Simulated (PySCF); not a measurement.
Z-matrix (Å, degrees):
```
Sc
F 1 1.8411
F 1 1.8412 2 123.53
N 1 1.9696 2 118.12 3 178.29
H 4 1.0290 1 126.57 2 -178.69
H 4 1.0290 5 107.00 1 -179.20
```
Charge 0, multiplicity 1.

### Question
What HOMO, dipole moment, total energy, HOMO–LUMO gap, charge on the central atom (meta-Löwdin), LUMO and charge on the central atom (Mulliken) does PySCF 2.14.0 with PBE-D3(BJ)/def2-TZVP // BP86-D3(BJ)/def2-SVP give?

### Answer

```json
{
  "HOMO": "-6.17 eV",
  "dipole_moment": "2.19 D",
  "total_energy": "-1016.2098 Ha",
  "HOMO–LUMO gap": "3.38 eV",
  "charge on the central atom (meta-Löwdin)": "1.31 e",
  "LUMO": "-2.79 eV",
  "charge on the central atom (Mulliken)": "1.29 e"
}
```
